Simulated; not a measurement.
# Lattice dynamics of Ga2Ag (built on the sites of a database entry of Al2Cu)

How does Ga2Ag (built on the sites of a database entry of Al2Cu) vibrate, and is this structure a minimum?

Main program and level: unnamed code; DFT PBEsol, scalar-relativistic, plane waves, PAW.

The structure was built from a prototype and need not be the compound's stable phase.

**1. Set-up**

Symmetry: P4/mmm, No. 123, tetragonal system. The conventional cell has a = 4.254 Å, b = 4.254 Å, c = 2.996 Å, α = 90.00°, β = 90.00°, γ = 90.00°. Nearest to Ga lie 4 Ag at 2.60 Å. Ag has 8 Ga at 2.60 Å nearest. Farther neighbours are not listed.

**2. Relaxation**

Harmonic phonons are second derivatives at a point where the forces vanish, and they are wanted at zero stress, so atoms and cell are relaxed first.

File input.yaml:

```yaml
crystal:
  lattice:
    - [4.25442, 0.0, 0.0]
    - [0.0, 4.25442, 0.0]
    - [0.0, 0.0, 2.99642]
  atoms:
    - { symbol: Ga, position: [0.5, 0.0, 0.5] }
    - { symbol: Ga, position: [0.0, 0.5, 0.5] }
    - { symbol: Ag, position: [0.0, 0.0, 0.0] }
kpoints:
  mp_grid: { grid: [10, 10, 14] }
hamiltonian:
  xc: pbesol
scf:
  occupations: { method: gaussian, width: 0.1 }
output:
  forces: true
  stress: true
  eigenvalues: true
  write_density: true
  write_potential: true
  elf: true
  volumetric_format: npy
relax:
  adjacent_minimum: "off"
  f_tol: 0.005
  max_steps: 80
  cell: { stress_tol: 0.05 }
```

Launch:

```sh
> dft run input.yaml --threads 8 --pin off --max-ram 14336MiB --backend cpu --events-out ev --progress --plain --runs-dir out
```

Numbers of over 12 decimals in the logs are rounded to 6 here.

Log:

```text
Engine: dft, x86_64-unknown-linux-gnu
Pseudopotentials: kind: paw
Pseudopotential: Ga, paw, valence charge 13, recommended cutoff 420 eV (normal), Ga.paw
Pseudopotential: Ag, paw, valence charge 19, recommended cutoff 420 eV (normal), Ag.paw
Functional definition: PBEsol
  exchange = pbesol_x
  correlation = pbesol_c
Crystal: 3 atoms, lattice volume = 54.235 Å³
Basis set: ecut = 420 eV, 1051 PW (Γ), exchange–correlation on 60×60×48 points (8 copies of the dense FFT grid, shifted against one another)
Bands: 27, of which v1, the nominal top of the filled ones, is band 23 counted from 1 (22 counted from 0)
Symmetry: 16 space group operations
Space group: P4/mmm (ITA 123), of the structure as read, at distance tolerance 3.8e-5 Å
k-points: 168 of 1400
Non-local potential: Ga, projectors of the file, l = 0: 2, l = 1: 2, l = 2: 3, l = 3: 1
Non-local potential: Ag, projectors of the file, l = 0: 3, l = 1: 2, l = 2: 2, l = 3: 1
PAW form: soft (Blöchl's): semilocal exchange-correlation on the pseudo side does not see the compensation charge
PAW frozen core: Ga, regenerated for the run's functional, and the local potential with it (the file was generated under x = pbe(κ = 0.804, μ = 0.219515), c = pbe(β = 0.066725))
PAW frozen core: Ag, regenerated for the run's functional, and the local potential with it (the file was generated under x = pbe(κ = 0.804, μ = 0.219515), c = pbe(β = 0.066725))
PAW one-centre angular grid: Ga, 590 points (default); XC on 64 Gauss nodes
PAW one-centre angular grid: Ag, 590 points (default); XC on 64 Gauss nodes
Initial density: superposition of atomic densities (neutral atoms: chi_scale 0, normalization atom), corrected by the library's trained network
Initial wavefunctions: pseudopotential atomic-orbital guess
Functional: x = pbesol(κ = 0.804, μ = 0.123457), c = pbesol(β = 0.046)
SCF iter   1: F=—  HF=-15008.063281 eV  |F-HF|=—  |Δ(HF+E_count)|=         —  Δρ=5.97e-3  dr2=1.63e-2  ethr=1.77e-3  ⟨swp⟩=5.2  Hψ=16666  notcnv=0
preconditioner: auto → LDOS  [metal: Δε(μ)=0.038 eV  Ē_g=14.438 eV  σ=0.100 eV  W_gap=0.20  n_scr=18 (ndim 8)  ℏωp=30.7 eV  f_vac=0.034  D(μ)=0.88/eV (n_scr^D=4)  β→1.0]
SCF iter   2: F=—  HF=-15008.067232 eV  |F-HF|=—  |Δ(HF+E_count)|=   3.95e-3  Δρ=7.18e-3  dr2=2.05e-2  ethr=3.62e-5  ⟨swp⟩=2.0  Hψ=10332  notcnv=0  defer=45
SCF iter   3: F=—  HF=-15008.058621 eV  |F-HF|=—  |Δ(HF+E_count)|=   8.61e-3  Δρ=5.70e-4  dr2=1.11e-4  ethr=3.62e-5  ⟨swp⟩=2.0  Hψ=8604  notcnv=0  defer=45
SCF iter   4: F=—  HF=-15008.058510 eV  |F-HF|=—  |Δ(HF+E_count)|=   1.12e-4  Δρ=3.59e-4  dr2=4.99e-5  ethr=2.46e-7  ⟨swp⟩=2.0  Hψ=7612  notcnv=0  defer=45
SCF iter   5: F=—  HF=-15008.058482 eV  |F-HF|=—  |Δ(HF+E_count)|=   2.75e-5  Δρ=5.04e-5  dr2=1.29e-6  ethr=1.11e-7  ⟨swp⟩=2.0  Hψ=7535  notcnv=0  defer=45
SCF iter   6: F=-15008.058482 eV  HF=-15008.058482 eV  |F-HF|=7.64e-9  |Δ(HF+E_count)|=   1.38e-7  Δρ=7.94e-6  dr2=3.94e-8  ethr=2.22e-10  ⟨swp⟩=7.3  Hψ=32553  notcnv=0
the search or the solves at the SCF's close seem to have found levels that the self-consistency loop had missed (the run counts 1). By its estimate they hold under 1e-12 electrons; where the run keeps them, the occupations were computed again with them
SCF 1 converged in 6 iterations: F = -15008.058482 eV  dr2 = 3.94e-8
  greatest PAW one-centre occupation: 1.001 electrons in one spin orbital (limit 2), on the Ag atom at site 2 (counted from 0), in its partial waves of l = 0
relax step   1: F+E_penalty+E_count = -15008.05848226 eV  Δ(F+E_penalty+E_count) = +0.000e0 eV  max|allowed force component| = 8.467e-29 eV/Å  Δτ_max = 0.0000 Å  P = +7.032 GPa  Ω = 54.235 Å³  (6 SCF iters, dr2 threshold 1.00e-7 eV, accepted)
Crystal: 3 atoms, lattice volume = 58.727 Å³
Basis set: ecut = 420 eV, 1147 PW (Γ), exchange–correlation on 60×60×48 points (8 copies of the dense FFT grid, shifted against one another)
Initial density: handed on by an earlier stage of this run
Initial wavefunctions: those handed on with the density
iter 1 solved again at ethr=1.60e-4 eV; its pass at ethr=3.10e-3 eV (dr2=7.19e-2 eV) is discarded
SCF iter   1: F=—  HF=-15008.179459 eV  |F-HF|=—  |Δ(HF+E_count)|=         —  Δρ=9.04e-3  dr2=7.29e-2  ethr=1.60e-4  ⟨swp⟩=1.8  Hψ=24015  notcnv=0
preconditioner: auto → LDOS  [metal: Δε(μ)=0.011 eV  Ē_g=14.133 eV  σ=0.100 eV  W_gap=0.06  n_scr=18 (ndim 8)  ℏωp=29.5 eV  f_vac=0.038  D(μ)=0.99/eV (n_scr^D=4)  β→1.0]
SCF iter   2: F=—  HF=-15008.174911 eV  |F-HF|=—  |Δ(HF+E_count)|=   4.55e-3  Δρ=1.04e-2  dr2=5.32e-2  ethr=1.60e-4  ⟨swp⟩=2.0  Hψ=9051  notcnv=0
SCF iter   3: F=—  HF=-15008.160730 eV  |F-HF|=—  |Δ(HF+E_count)|=   1.42e-2  Δρ=7.18e-4  dr2=3.63e-4  ethr=1.18e-4  ⟨swp⟩=2.0  Hψ=8166  notcnv=0  defer=15
SCF iter   4: F=—  HF=-15008.160706 eV  |F-HF|=—  |Δ(HF+E_count)|=   2.34e-5  Δρ=3.64e-4  dr2=4.09e-5  ethr=8.06e-7  ⟨swp⟩=2.0  Hψ=8161  notcnv=0  defer=15
SCF iter   5: F=—  HF=-15008.160650 eV  |F-HF|=—  |Δ(HF+E_count)|=   5.69e-5  Δρ=1.15e-4  dr2=3.03e-6  ethr=9.08e-8  ⟨swp⟩=2.0  Hψ=7606  notcnv=0  defer=15
SCF iter   6: F=—  HF=-15008.160651 eV  |F-HF|=—  |Δ(HF+E_count)|=   1.82e-6  Δρ=1.96e-5  dr2=1.10e-7  ethr=6.67e-10  ⟨swp⟩=11.0  Hψ=42686  notcnv=0
SCF iter   7: F=-15008.160651 eV  HF=-15008.160651 eV  |F-HF|=2.08e-8  |Δ(HF+E_count)|=   1.40e-7  Δρ=5.35e-6  dr2=9.13e-9  ethr=2.44e-10  ⟨swp⟩=8.1  Hψ=30623  notcnv=0
SCF 2 converged in 7 iterations: F = -15008.160651 eV  dr2 = 9.13e-9
relax step   2: F+E_penalty+E_count = -15008.16065118 eV  Δ(F+E_penalty+E_count) = -1.022e-1 eV  max|allowed force component| = 1.433e-29 eV/Å  Δτ_max = 0.0000 Å  P = +0.343 GPa  Ω = 58.727 Å³  energy of the carried Pulay correction = -1.295e-3 eV  (7 SCF iters, dr2 threshold 3.00e-7 eV, accepted)
Crystal: 3 atoms, lattice volume = 58.966 Å³
Basis set: ecut = 420 eV, 1163 PW (Γ), exchange–correlation on 60×60×48 points (8 copies of the dense FFT grid, shifted against one another)
iter 1 solved again at ethr=6.04e-7 eV; its pass at ethr=3.10e-3 eV (dr2=2.72e-4 eV) is discarded
SCF iter   1: F=—  HF=-15008.162511 eV  |F-HF|=—  |Δ(HF+E_count)|=         —  Δρ=6.34e-4  dr2=2.88e-4  ethr=6.04e-7  ⟨swp⟩=2.3  Hψ=26216  notcnv=0
preconditioner: auto → LDOS  [metal: Δε(μ)=0.007 eV  Ē_g=14.048 eV  σ=0.100 eV  W_gap=0.04  n_scr=18 (ndim 8)  ℏωp=29.4 eV  f_vac=0.036  D(μ)=0.97/eV (n_scr^D=4)  β→1.0]
SCF iter   2: F=—  HF=-15008.162488 eV  |F-HF|=—  |Δ(HF+E_count)|=   2.27e-5  Δρ=6.32e-4  dr2=1.98e-4  ethr=6.04e-7  ⟨swp⟩=2.0  Hψ=8324  notcnv=0
[...]
relax step  10: F+E_penalty+E_count = -15008.19277906 eV  Δ(F+E_penalty+E_count) = +1.071e-4 eV  max|allowed force component| = 6.377e-30 eV/Å  Δτ_max = 0.0000 Å  P = -0.029 GPa  Ω = 58.081 Å³  energy of the carried Pulay correction = -1.101e-3 eV  (6 SCF iters, dr2 threshold 2.43e-8 eV, rejected (line search))
relax step  11: F+E_penalty+E_count = -15008.19299098 eV  Δ(F+E_penalty+E_count) = -1.048e-4 eV  max|allowed force component| = 1.109e-30 eV/Å  Δτ_max = 0.0000 Å  P = +0.007 GPa  Ω = 57.985 Å³  energy of the carried Pulay correction = -1.074e-3 eV  (9 SCF iters, accepted)
relax step  12: F+E_penalty+E_count = -15008.20542870 eV  Δ(F+E_penalty+E_count) = -1.244e-2 eV  max|allowed force component| = 5.333e-30 eV/Å  Δτ_max = 0.0000 Å  P = +0.432 GPa  Ω = 57.985 Å³  stress off target by 1.18e0 GPa  SCF on the basis re-selected at this cell (its energy is not comparable with the rows above)  (9 SCF iters)
relax step  13: F+E_penalty+E_count = -15008.21451579 eV  Δ(F+E_penalty+E_count) = -9.087e-3 eV  max|allowed force component| = 5.489e-30 eV/Å  Δτ_max = 0.0000 Å  P = +0.160 GPa  Ω = 58.030 Å³  energy of the carried Pulay correction = -1.070e-5 eV  (5 SCF iters, dr2 threshold 3.00e-7 eV, accepted)
relax step  14: F+E_penalty+E_count = -15008.23509734 eV  Δ(F+E_penalty+E_count) = -2.058e-2 eV  max|allowed force component| = 2.498e-29 eV/Å  Δτ_max = 0.0000 Å  P = -0.227 GPa  Ω = 58.044 Å³  energy of the carried Pulay correction = -1.314e-5 eV  (7 SCF iters, dr2 threshold 3.00e-7 eV, accepted)
relax step  15: F+E_penalty+E_count = -15008.25954095 eV  Δ(F+E_penalty+E_count) = -2.444e-2 eV  max|allowed force component| = 6.048e-30 eV/Å  Δτ_max = 0.0000 Å  P = +1.069 GPa  Ω = 56.582 Å³  energy of the carried Pulay correction = +3.345e-4 eV  (6 SCF iters, dr2 threshold 3.00e-7 eV, accepted)
relax step  16: F+E_penalty+E_count = -15008.26761551 eV  Δ(F+E_penalty+E_count) = -8.075e-3 eV  max|allowed force component| = 6.492e-30 eV/Å  Δτ_max = 0.0000 Å  P = -1.008 GPa  Ω = 58.049 Å³  energy of the carried Pulay correction = -1.140e-5 eV  (6 SCF iters, dr2 threshold 3.00e-7 eV, accepted)
relax step  17: F+E_penalty+E_count = -15008.27159419 eV  Δ(F+E_penalty+E_count) = -3.979e-3 eV  max|allowed force component| = 4.142e-30 eV/Å  Δτ_max = 0.0000 Å  P = +0.054 GPa  Ω = 57.027 Å³  energy of the carried Pulay correction = +2.366e-4 eV  (6 SCF iters, dr2 threshold 3.00e-7 eV, accepted)
relax step  18: F+E_penalty+E_count = -15008.27167289 eV  Δ(F+E_penalty+E_count) = -7.871e-5 eV  max|allowed force component| = 4.733e-30 eV/Å  Δτ_max = 0.0000 Å  P = +0.013 GPa  Ω = 57.023 Å³  energy of the carried Pulay correction = +2.376e-4 eV  (4 SCF iters, dr2 threshold 8.10e-8 eV, accepted)
relax step  19: F+E_penalty+E_count = -15008.27618214 eV  Δ(F+E_penalty+E_count) = -4.509e-3 eV  max|allowed force component| = 3.681e-30 eV/Å  Δτ_max = 0.0000 Å  P = +0.204 GPa  Ω = 57.023 Å³  stress off target by 5.18e-1 GPa  SCF on the basis re-selected at this cell (its energy is not comparable with the rows above)  (7 SCF iters)
relax step  20: F+E_penalty+E_count = -15008.27678520 eV  Δ(F+E_penalty+E_count) = -6.031e-4 eV  max|allowed force component| = 1.052e-29 eV/Å  Δτ_max = 0.0000 Å  P = +0.061 GPa  Ω = 57.124 Å³  energy of the carried Pulay correction = -3.190e-5 eV  (4 SCF iters, dr2 threshold 3.00e-7 eV, accepted)
relax step  21: F+E_penalty+E_count = -15008.27680224 eV  Δ(F+E_penalty+E_count) = -1.704e-5 eV  max|allowed force component| = 6.293e-30 eV/Å  Δτ_max = 0.0000 Å  P = -0.002 GPa  Ω = 57.175 Å³  energy of the carried Pulay correction = -4.599e-5 eV  (4 SCF iters, dr2 threshold 3.71e-8 eV, accepted)
iter 1 solved again at ethr=1.02e-8 eV; its pass at ethr=3.10e-3 eV (dr2=4.58e-6 eV) is discarded
SCF iter   1: F=—  HF=-15008.276829 eV  |F-HF|=—  |Δ(HF+E_count)|=         —  Δρ=1.20e-4  dr2=1.79e-7  ethr=1.02e-8  ⟨swp⟩=3.7  Hψ=30302  notcnv=0
preconditioner: auto → LDOS  [metal: Δε(μ)=0.035 eV  Ē_g=14.166 eV  σ=0.100 eV  W_gap=0.20  n_scr=18 (ndim 8)  ℏωp=29.9 eV  f_vac=0.036  D(μ)=1.07/eV (n_scr^D=6)  β→1.0]
SCF iter   2: F=—  HF=-15008.276852 eV  |F-HF|=—  |Δ(HF+E_count)|=   2.29e-5  Δρ=6.48e-6  dr2=1.23e-8  ethr=3.98e-10  ⟨swp⟩=2.0  Hψ=6626  notcnv=0
SCF iter   3: F=—  HF=-15008.276852 eV  |F-HF|=—  |Δ(HF+E_count)|=   1.93e-9  Δρ=6.60e-6  dr2=1.35e-8  ethr=2.74e-11  ⟨swp⟩=2.2  Hψ=7718  notcnv=0
SCF iter   4: F=-15008.276852 eV  HF=-15008.276852 eV  |F-HF|=1.27e-11  |Δ(HF+E_count)|=   1.27e-8  Δρ=2.12e-7  dr2=1.66e-11  ethr=1.00e-12  ⟨swp⟩=5.0  Hψ=27212  notcnv=0
SCF 22 converged in 4 iterations: F = -15008.276852 eV  dr2 = 1.66e-11
relax step  22: F+E_penalty+E_count = -15008.27685195 eV  Δ(F+E_penalty+E_count) = -4.971e-5 eV  max|allowed force component| = 2.095e-30 eV/Å  Δτ_max = 0.0000 Å  P = -0.002 GPa  Ω = 57.175 Å³  stress off target by 4.47e-3 GPa  SCF on the basis re-selected at this cell (its energy is not comparable with the rows above)  (4 SCF iters)
basis re-selected at this cell: Δ(F+E_penalty+E_count) = -4.971e-5 eV, ΔP = -0.000 GPa vs the last step (what re-selecting the basis moved, of the pressure what is left beyond the Pulay correction that the steps carried, after the strain that the cell walked since its last selection, with what the two solves' SCF thresholds leave and, on support functions, any second-order correction that the steps lacked; it is no m [...]
SCF converged after 4 iterations
Free energy (F): -15008.276852 eV
Harris-Foulkes:  -15008.276852 eV  (|F-HF|=1.27e-11)
Internal energy: -15008.271497 eV  (E = F + TS)
E sigma→0 (E₀):  -15008.274175 eV
Entropy (-TS):   -0.005355 eV (-1.785 meV/atom)
Fermi energy:    11.140781 eV
--- Per-component energies (eV) ---
  E_band       = -393.976133
  E_kinetic    = 758.382680
  E_local      = -6461.676543  (includes V_loc(G=0)·N_el)
  E_nonlocal   = 929.478226
  E_hartree    = 2977.823211
  E_xc         = -321.678542
  E_vxc        = -351.567385  (∫ρ·V_xc dr)
  E_paw        = -7727.880562  (= ΣΔE_a)
  E_vpaw       = -1224.239776  (= ΣTr[D̂ρ^β])
  E_aug_tail   = 0.000089  (compensation charges beyond the density's cutoff)
  E_ewald      = -5164.768750
  E_core_change = 2.048695  (= ΣΔE_core)
  E_smearing   = -0.005355  (= −TS)
  E_closure    = -0.000000  (closes the sum)
  Σ components = -15008.276852   (vs F -15008.276852, Δ=0.00e0)
--- Forces (eV/Å), atoms counted from 1 ---
  atom   1  Ga     0.00000000    -0.00000000     0.00000000
  atom   2  Ga     0.00000000    -0.00000000     0.00000000
  atom   3  Ag    -0.00000000     0.00000000     0.00000000
  max |Σ_I F_I| component: 3.18e-30 eV/Å
--- Stress (GPa, compression-positive) ---
       -0.004467       0.000000      -0.000000
        0.000000      -0.004467      -0.000000
       -0.000000      -0.000000       0.001738
  P = ⅓ Tr σ = -0.0024 GPa (-0.024 kbar)
--- Band table (eV; the first three rows and the last of 168) ---
  k-point 0: bands = [... 19 lower, 6.6639, 10.5434, 10.8348, 10.8348, 12.5263, 13.6461, 16.7240, 18.2789]
  k-point 1: bands = [... 19 lower, 6.6639, 10.0997, 10.9214, 10.9214, 12.5066, 14.1309, 16.7871, 18.1942]
  k-point 2: bands = [... 19 lower, 6.6641, 9.2086, 11.1667, 11.1667, 12.4505, 15.0667, 17.0573, 17.9769]
  k-point 167: bands = [... 19 lower, 7.2508, 8.5479, 9.3939, 9.3939, 10.4068, 10.4068, 11.9341, 15.7251]
--- Relaxed structure (19 steps of the walk, 18 accepted, 3 SCFs on fresh bases) ---
  F+E_penalty+E_count = -15008.27685195 eV   max|allowed force component| = 2.095e-30 eV/Å   (the final SCF, on the basis selected at the relaxed cell)
  cell:  # Å, volume = 57.1750 Å³
    - [3.780619, 0, 0]
    - [0, 3.780619, 0]
    - [0, 0, 4.000185]
  atoms:
    - { symbol: Ga, position: [0.5, 0, 0.5] }
    - { symbol: Ga, position: [0, 0.5, 0.5] }
    - { symbol: Ag, position: [0, 0, 0] }
```

Elapsed: 32 s, on 8 threads of Intel Xeon Platinum 8488C (Sapphire Rapids), shared host; peak memory 0.67 GiB.

The steps of the relaxation:

| step | energy less that of the first step (eV) | largest force component (eV/Å) | pressure (GPa) | volume (Å³) |
| --- | --- | --- | --- | --- |
| 1 | 0.0000 | 0.0000 | 7.03 | 54.24 |
| 2 | -0.1022 | 0.0000 | 0.34 | 58.73 |
| 3 | -0.1040 | 0.0000 | 0.03 | 58.97 |
| 4 | -0.1057 | 0.0000 | 0.03 | 58.90 |
| 5 | -0.1068 | 0.0000 | -0.03 | 58.90 |
| 6 | -0.1140 | 0.0000 | -0.29 | 58.81 |
| 7 | -0.1339 | 0.0000 | 0.00 | 58.10 |
| 8 | -0.1340 | 0.0000 | -0.05 | 57.89 |
| 9 | -0.1344 | 0.0000 | 0.01 | 57.93 |
| 10 | -0.1343 | 0.0000 | -0.03 | 58.08 |
| 11 | -0.1345 | 0.0000 | 0.01 | 57.99 |
| 12* | -0.1469 | 0.0000 | 0.43 | 57.99 |
| 13 | -0.1560 | 0.0000 | 0.16 | 58.03 |
| 14 | -0.1766 | 0.0000 | -0.23 | 58.04 |
| 15 | -0.2011 | 0.0000 | 1.07 | 56.58 |
| 16 | -0.2091 | 0.0000 | -1.01 | 58.05 |
| 17 | -0.2131 | 0.0000 | 0.05 | 57.03 |
| 18 | -0.2132 | 0.0000 | 0.01 | 57.02 |
| 19* | -0.2177 | 0.0000 | 0.20 | 57.02 |
| 20 | -0.2183 | 0.0000 | 0.06 | 57.12 |
| 21 | -0.2183 | 0.0000 | 0.00 | 57.17 |
| 22* | -0.2184 | 0.0000 | 0.00 | 57.17 |

Relaxation steps marked * repeat the geometry before them on a plane-wave basis chosen anew for their cell, so energy and pressure can jump there. Relaxation step 10 was tried and not accepted.

The run keeps the 16 symmetry operations that it works with, so distortions that break them were not tested.

| cell as run | before | after | change |
| --- | --- | --- | --- |
| a (Å) | 4.254 | 3.781 | -11.1 % |
| b (Å) | 4.254 | 3.781 | -11.1 % |
| c (Å) | 2.996 | 4.000 | +33.5 % |
| volume (Å³/atom) | 18.08 | 19.06 | +5.4 % |

Final coordinates:

```
Ga Ag
1.0
     3.78062    0.00000    0.00000
     0.00000    3.78062    0.00000
     0.00000    0.00000    4.00018
Ga Ag
2 1
Cartesian
  1.8903 0.0000 2.0001
  0.0000 1.8903 2.0001
  0.0000 0.0000 0.0000
```

Numbers from this step:

```yaml
pressure: -0.002399 GPa
volume_per_atom: 19.06 Å³
gap_on_the_k_mesh: 0 eV
```

ELF in the ac plane at fractional y = 0.000, with atoms of Ga and Ag within 0.2 Å of it. It is the smooth field of the valence electrons, not physical close to the nuclei.

Values, 14 rows by 14 columns, each cell a mean:
```
0.77 0.68 0.53 0.35 0.22 0.20 0.20 0.20 0.20 0.20 0.24 0.41 0.57 0.71
0.61 0.55 0.43 0.27 0.22 0.24 0.27 0.28 0.26 0.23 0.22 0.32 0.46 0.57
0.39 0.34 0.27 0.23 0.27 0.31 0.32 0.32 0.32 0.30 0.25 0.23 0.28 0.36
0.23 0.21 0.21 0.27 0.30 0.30 0.29 0.29 0.29 0.30 0.30 0.25 0.21 0.22
0.18 0.20 0.25 0.30 0.29 0.26 0.20 0.17 0.21 0.27 0.29 0.30 0.24 0.19
0.16 0.19 0.27 0.29 0.27 0.17 0.07 0.04 0.09 0.21 0.28 0.29 0.25 0.18
0.13 0.18 0.27 0.28 0.25 0.12 0.08 0.21 0.05 0.16 0.27 0.28 0.25 0.17
0.15 0.19 0.27 0.28 0.26 0.14 0.05 0.08 0.06 0.18 0.27 0.28 0.25 0.18
0.17 0.20 0.26 0.30 0.29 0.24 0.16 0.13 0.18 0.26 0.29 0.30 0.24 0.19
0.19 0.19 0.22 0.29 0.30 0.29 0.27 0.26 0.27 0.29 0.31 0.27 0.21 0.19
0.34 0.30 0.24 0.23 0.28 0.31 0.31 0.30 0.31 0.31 0.27 0.22 0.25 0.31
0.53 0.47 0.36 0.24 0.23 0.27 0.31 0.31 0.30 0.26 0.22 0.27 0.39 0.49
0.73 0.65 0.51 0.33 0.22 0.20 0.21 0.22 0.21 0.20 0.23 0.39 0.55 0.67
0.84 0.73 0.57 0.37 0.23 0.19 0.18 0.18 0.18 0.19 0.25 0.44 0.61 0.77
```
Columns run along a (3.8 Å), rows up along c (4.0 Å). Atoms in or near the plane, at fractional coordinates: Ga at (0.50, 0.50), Ag at (0.00, 0.00).

Electrostatic potential energy in the ac plane at fractional y = 0.000, with atoms of Ga and Ag within 0.2 Å of it. With pseudopotentials it is smooth inside the atoms' cores, unlike the true potential.

Values in eV, 14 rows by 14 columns, each cell a mean:
```
-30 -28 -20  -5   7  12  14  14  13  11   5 -11 -23 -29
-25 -22 -13   1   9  12  13  13  13  12   8  -4 -16 -23
-10  -6   1   8  10  10   9   9  10  10  10   6  -1  -7
  5   6   9  10   9   5   1  -1   2   6   9  10   8   6
 12  12  11   9   2  -7 -11 -12 -10  -5   4  10  11  12
 13  13  11   6  -4 -11 -12 -12 -12 -10  -1   9  12  13
 13  13  11   4  -7 -12 -12 -11 -12 -12  -5   8  12  13
 13  13  11   5  -6 -12 -12 -12 -12 -11  -3   8  12  13
 12  12  11   8   0  -9 -12 -12 -11  -7   3  10  12  12
  9  10  10  10   7   0  -5  -6  -4   2   8  10  10   9
 -5  -2   4   9  10   9   8   7   8  10  10   7   2  -3
-20 -16  -8   4  10  12  12  12  12  11   9   0 -10 -17
-29 -27 -19  -4   8  12  13  14  13  12   6  -9 -22 -28
-30 -29 -22  -7   6  12  14  14  13  11   4 -13 -25 -29
```
Columns run along a (3.8 Å; values clipped at the 3rd and 97th percentile), rows up along c (4.0 Å). Atoms in or near the plane, at fractional coordinates: Ga at (0.50, 0.50), Ag at (0.00, 0.00).

Valence density in the ac plane at fractional y = 0.000, with atoms of Ga and Ag within 0.2 Å of it. It is the smooth field of the valence electrons, not physical close to the nuclei.

Ten steps, logarithmic in the rise over the least value, from '_' (0 e/Å³) to '@' (42 e/Å³), each cell a mean:
```
####++::..__________..--**##
**++==::____________..::==**
----::..______________..::--
......______......______....
________..::--==--....______
________..--**##**--..______
________::++@@@@%%==..______
________..==%%@@##--..______
________..::====--::..______
__________....::....________
::::..________________....::
++==--..______________::--++
##**++::..__________..--++##
%%##**--..__________..==**##
```
Columns run along a (3.8 Å), rows up along c (4.0 Å). Atoms in or near the plane, at fractional coordinates: Ga at (0.50, 0.50), Ag at (0.00, 0.00).

In this step the volume went from 18.08 to 19.06 Å³/atom.

[end of part 1 of 3]

[Logs are printed without paths, hosts, clocks, repeated set-up lines and the standing remarks that a program may print on its own settings, such as how far it seeks lower states.]

[Hosts, paths, dates, database ids (printed as entryN), source tags and the programs' standing remarks are cut or masked in the printed files.]
